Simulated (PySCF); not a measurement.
Gas-phase reaction: 2 C2H4 → C3H4 (cyclic) + CH4

Method: PySCF energies plus ideal-gas RRHO corrections (1 bar). 'Table' is the NASA 1993 thermochemical table (part measured, part estimated). † marks an energy on the PBE0/def2-TZVP geometry and frequencies; other levels use their own. MP2 and CCSD(T) freeze the core. 6-31G* has spherical d functions here. All species are closed-shell singlets. B3LYP is the form with VWN-RPA correlation. MP2 isn't extrapolated to the basis-set limit. CCSD(T) isn't extrapolated to the basis-set limit. The table's entry may be an old estimate for C3H4 (cyclic) (not checked at source).

```json
[
 {"level": "table", "ΔH°(298 K), kJ": "97.5"},
 {"level": "B3LYP/6-31G*", "ΔH°(298 K), kJ": "95.2"},
 {"level": "CCSD(T)/def2-TZVPP†", "ΔH°(298 K), kJ": "[?]"},
 {"level": "HF/6-31G*", "ΔH°(298 K), kJ": "115.8"},
 {"level": "HF/def2-TZVP†", "ΔH°(298 K), kJ": "[?]"},
 {"level": "MP2/def2-SVP†", "ΔH°(298 K), kJ": "79.1"},
 {"level": "MP2/def2-TZVPP†", "ΔH°(298 K), kJ": "[?]"},
 {"level": "PBE0/def2-TZVP", "ΔH°(298 K), kJ": "[?]"},
 {"level": "r2SCAN/def2-TZVP†", "ΔH°(298 K), kJ": "91.8"},
 {"level": "ωB97M-V/def2-TZVP†", "ΔH°(298 K), kJ": "96.6"},
 {"level": "ωB97X-V/def2-TZVP†", "ΔH°(298 K), kJ": "89.2"}
]
```

Q: Complete the blanks.

A: 
- CCSD(T)/def2-TZVPP†, ΔH°(298 K), kJ: 105.9
- HF/def2-TZVP†, ΔH°(298 K), kJ: 127.2
- MP2/def2-TZVPP†, ΔH°(298 K), kJ: 89.1
- PBE0/def2-TZVP, ΔH°(298 K), kJ: 85.3
